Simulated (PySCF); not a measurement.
A small calculation by hand: chemical shift, span and skew from a shielding tensor

C4H7FO, SMILES O[C@H]1C[C@@H](F)C1. Atoms are numbered in the order given.

```xyz
13

O     -1.9356    -0.7340     0.7744
C     -0.8701    -0.6846    -0.1207
C      0.5100    -0.7801     0.5374
C      0.9996     0.2594    -0.4702
F      1.8473     1.2213     0.0025
C     -0.4496     0.6789    -0.7151
H     -2.7562    -0.6787     0.2741
H     -0.9766    -1.4432    -0.9204
H      1.0129    -1.7550     0.6017
H      0.4564    -0.3206     1.5359
H      1.4672    -0.1956    -1.3597
H     -0.7194     1.4755    -0.0053
H     -0.7648     0.9565    -1.7315
```

Coordinates come from a PBE0-D3(BJ)/def2-SVP optimisation. The structure was generated by enumeration; whether it is a known compound was not checked. The values are those of a single conformer.

GIAO shieldings from PySCF with PBE/pcSseg-1, non-relativistic, no solvent. The symmetric part of the tensor of C3 has the principal values 119.9, 133.1, 158.5 ppm. The same nucleus in TMS has σ = 182.0 ppm at this level (PySCF, at its B3LYP-D3(BJ)/def2-TZVP geometry).

Q: Work out the isotropic shielding, the ¹³C shift against TMS, the span and the skew.

A: 
σ(iso) = (σ11 + σ22 + σ33)/3 = 137.2 ppm. δ = σ(ref) − σ(iso) = 182.0 − (137.2) = 44.8 ppm.
Span Ω = σ33 − σ11 = 38.6 ppm. Skew κ = 3(σ(iso) − σ22)/Ω = 0.32. Tumbling in solution averages the tensor to δ; in a static solid the shielding alone would spread this spin-1/2 line over Ω.
